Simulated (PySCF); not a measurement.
Gas-phase reaction: ZrCl₃OH + HCl → ZrCl₄ + H₂O

Computed with PySCF and rigid-rotor harmonic-oscillator thermochemistry at 1 bar. † marks an energy on the PBE0/def2-TZVP geometry and frequencies; other levels use their own. MP2 and CCSD(T) freeze the core. All species are closed-shell singlets. B3LYP is the form with VWN-RPA correlation. Zr: scalar-relativistic def2 core potential, no spin-orbit coupling. ZrCl₃OH: computed as isolated molecules; such fragments, hydroxides, amides, oligomers or adducts are transient or little studied in the gas. MP2 isn't extrapolated to the basis-set limit; its ΔH°(298 K) is 5.5 kJ in def2-SVP and -12.6 kJ in def2-TZVPP. CCSD(T) isn't extrapolated to the basis-set limit; its ΔH°(298 K) is 6.3 kJ in def2-SVP and -7.9 kJ in def2-TZVPP. The harmonic model lacks anharmonicity and excited electronic states, which grow with temperature; levels with a mode under 35 cm⁻¹ are left out. Soft modes under 120 cm⁻¹ make the harmonic entropy rough for ZrCl₃OH, ZrCl₄.

ΔH° and ΔS° at 298 K: B3LYP/def2-TZVP† -4 kJ, -13 J/K; BLYP/def2-TZVP† -4 kJ, -13 J/K; CCSD(T)/def2-TZVPP† -8 kJ, -13 J/K; HF/def2-TZVP† -3 kJ, -13 J/K; MP2/def2-TZVPP† -13 kJ, -13 J/K; PBE/def2-SVP 6 kJ, -10 J/K.

Problem. With the heat capacities included, give log10 K (1 bar) at 600, 1000, 1200, 1600, 2500 K from B3LYP/def2-TZVP†, BLYP/def2-TZVP†, CCSD(T)/def2-TZVPP†, HF/def2-TZVP†, MP2/def2-TZVPP†, PBE/def2-SVP.

Solution. 
```tsv
T (K)	B3LYP/def2-TZVP†	BLYP/def2-TZVP†	CCSD(T)/def2-TZVPP†	HF/def2-TZVP†	MP2/def2-TZVPP†	PBE/def2-SVP
600	-0.4	-0.4	-0.1	-0.5	0.3	-1.1
1000	-0.7	-0.7	-0.5	-0.8	-0.2	-1.0
1200	-0.8	-0.8	-0.6	-0.8	-0.4	-1.0
1600	-0.9	-0.9	-0.8	-1.0	-0.6	-1.1
2500	-1.1	-1.1	-1.0	-1.1	-0.9	-1.1
```
